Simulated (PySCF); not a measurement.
Gas-phase reaction: Ge2O2 + 2 GeCl4 → 4 GeCl2 + O2

Method: PySCF energies (xtb for GFN2) plus ideal-gas RRHO corrections (1 bar). † marks an energy on the PBE0/def2-TZVP geometry and frequencies; other levels use their own. MP2 and CCSD(T) freeze the core. 6-31G* has spherical d functions here. Open shells (unrestricted): O2 (multiplicity 3); the rest are closed-shell singlets. GFN2 has no spin-polarisation term. B3LYP is the form with VWN-RPA correlation. Ge: all electrons, no relativistic terms. Ge2O2: computed as isolated molecules; such fragments, hydroxides, amides, oligomers or adducts are transient or little studied in the gas. MP2 isn't extrapolated to the basis-set limit; its ΔH°(298 K) is 683.0 kJ in def2-SVP and 730.5 kJ in def2-TZVPP. CCSD(T) isn't extrapolated to the basis-set limit; its ΔH°(298 K) is 605.7 kJ in def2-SVP and 660.8 kJ in def2-TZVPP. The harmonic model lacks anharmonicity and excited electronic states, which grow with temperature; levels with a mode under 35 cm⁻¹ are left out.

| level | ΔE electronic, kJ | ΔH°(298 K), kJ | ΔS°(298 K), J/K | ΔG°(2000 K), kJ |
|---|---|---|---|---|
| B3LYP/6-31G* | 445 | 435 | 390 | -291 |
| CCSD(T)/def2-TZVPP† | 671 | 661 | 391 | -69 |
| GFN2-xTB | 537 | 531 | 360 | -126 |
| MP2/def2-SVP† | 693 | 683 | 391 | -47 |
| PBE/def2-TZVP† | 506 | 495 | 391 | -234 |
| r2SCAN/def2-TZVP† | 587 | 577 | 391 | -153 |
ΔH° is lowest at B3LYP/6-31G* and highest at MP2/def2-SVP†. No reference value is set beside these.
